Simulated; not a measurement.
Input file for the program: R-RI-MP2/aug-cc-pV(Q+d)Z on CH5N (SMILES CN). Files ending in .json are basis or fitting sets from the Basis Set Exchange.

Input for the program:
```yaml
crystal:
  periodic: [false, false, false]
  atoms:
    - {symbol: C, position_ang: [0.38029882, 0.47069930, 3.93155867]}
    - {symbol: N, position_ang: [-0.66272609, -0.23954699, 3.19297174]}
    - {symbol: H, position_ang: [0.17645562, 1.54216082, 3.89872153]}
    - {symbol: H, position_ang: [1.33931838, 0.30693449, 3.43800765]}
    - {symbol: H, position_ang: [0.48395184, 0.17717944, 4.98422420]}
    - {symbol: H, position_ang: [-1.57236998, -0.08859942, 3.61183383]}
    - {symbol: H, position_ang: [-0.49152602, -1.23762794, 3.19757834]}
basis:
  gaussian:
    orbitals: aug-cc-pV_Q+d_Z.json
    fitting: {mean_field: def2-universal-JKFIT, correlation: aug-cc-pVQZ-RIFIT.json}
magnetization: {spin_polarized: false}
correlation: {method: mp2, electrons: outside_noble_gas}
scf: {lower_state_search: off}
```

Program output:

```
WARN dft: RAYON_NUM_THREADS=1 ignored (pool sized by the plan → 1); use --threads N
Functional definition: HF
these checks for a lower state are left out or cut short: stability, starts, cluster_reference, orbital_swaps, neighbouring_geometries, increment
integrals: 0.42 GiB planned
242 factors; integrals over basis functions are off by at most 4.0e0 eV
mean field: 0.66 GiB planned
mean field evaluation 1: about -2589.7504 eV, gradient 3.3e1 eV
mean field evaluation 2: about -2591.5943 eV, gradient 1.7e1 eV
mean field evaluation 4: about -2592.1944 eV, gradient 6.0e-1 eV
mean field -2592.19562274 eV, -95.2614320825 hartree, gradient 6.4e-7 eV, S^2 0.000000; 0 other end points of the search recorded, 0 dependent functions left out
2 core orbitals not correlated
736 factors; their error is unknown
reference -2592.19562274 eV, -95.2614320825 hartree; 7, 7 occupied and 381, 381 virtual orbitals, 736 factors
second order -11.81756641 eV of doubles, -0.00000000 eV of singles
Total energy: -2604.01318915 eV, -95.6957196378 hartree
Checks for a lower state left out: stability, starts, cluster_reference, orbital_swaps, neighbouring_geometries, increment
```

The run converged.

Cost: around 5 core-seconds (rough).
